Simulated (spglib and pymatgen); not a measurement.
```cif
data_B4Ir10Sc6
_chemical_formula_sum 'Sc6 B4 Ir10'
_space_group_name_H-M_alt 'P4/mbm'
_space_group_IT_number 127
_space_group_name_Hall '-P 4 2ab'
_cell_length_a 9.58299
_cell_length_b 9.58299
_cell_length_c 3.05781
_cell_angle_alpha 90.000
_cell_angle_beta 90.000
_cell_angle_gamma 90.000
loop_
_atom_site_label
_atom_site_type_symbol
_atom_site_symmetry_multiplicity
_atom_site_Wyckoff_symbol
_atom_site_fract_x
_atom_site_fract_y
_atom_site_fract_z
_atom_site_occupancy
Sc1 Sc 4 g 0.32329 0.17671 0.00000 1
Sc2 Sc 2 a 0.00000 0.00000 0.00000 1
B1 B 4 g 0.12233 0.37767 0.00000 1
Ir1 Ir 8 j 0.07033 0.22272 0.50000 1
Ir2 Ir 2 c 0.00000 0.50000 0.50000 1
```

Problem. What layers does a cut along (001) meet, and what is the surface unit cell?

Solution. Surface mesh 9.583 Å × 9.583 Å, angle 90.0°, area 91.83 Å². The stacking repeats (up to a lateral shift) every 3.058 Å. Layers (atoms within 0.1 Å grouped), per mesh:

```csv
layer,height (Å),atoms,gap to next (Å)
1,0.00,Ir10,1.53
2,1.53,B4 Sc6,1.53
```

Coordinates from mp-1209011 of the Materials Project (computed, not measured). Worked out with spglib and pymatgen to 0.01 Å.
